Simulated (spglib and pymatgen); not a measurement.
Simulated powder pattern, Co Kα, λ = 1.79026 Å (kinematic, ideal powder, no thermal factors, no anomalous dispersion; the 14 strongest lines at most, above 1 %, up to 2θ = 90°):

| 2θ (°) | I/Imax (%) |
|---|---|
| 21.49 | 13 |
| 21.91 | 37 |
| 24.98 | 46 |
| 35.36 | 51 |
| 35.89 | 44 |
| 41.75 | 29 |
| 43.78 | 100 |
| 44.67 | 35 |
| 51.27 | 85 |
| 56.39 | 15 |
| 58.22 | 15 |
| 63.81 | 18 |
| 74.80 | 30 |
| 76.08 | 25 |

Problem. To which candidate does the pattern belong?
(A) TlAsPd5, P4/mmm (No. 123), a = b = 4.0396 Å, c = 7.1055 Å, α = β = γ = 90.00°
(B) Tl2Pd3S2, R-3m, hexagonal axes (No. 166), a = b = 5.8954 Å, c = 14.1321 Å, α = β = 90.00°, γ = 120.00°
(C) ScTlS2, P6₃/mmc (No. 194), a = b = 3.7925 Å, c = 14.9494 Å, α = β = 90.00°, γ = 120.00°
(D) Tl2SnS3, C2/m (No. 12), a = 23.6242 Å, b = 3.9153 Å, c = 7.5282 Å, α = γ = 90.00°, β = 93.42°

Solution. B, Tl2Pd3S2, R-3m, hexagonal axes (No. 166), a = b = 5.8954 Å, c = 14.1321 Å, α = β = 90.00°, γ = 120.00°

Other candidates: Tl2SnS3, DFT-relaxed, Materials Project mp-542623; TlAsPd5, DFT-relaxed, Materials Project mp-11873; ScTlS2, DFT-relaxed, Materials Project mp-13312.

Coordinates from mp-1077950 of the Materials Project (computed, not measured). (spglib and pymatgen; tolerance 0.01 Å.)
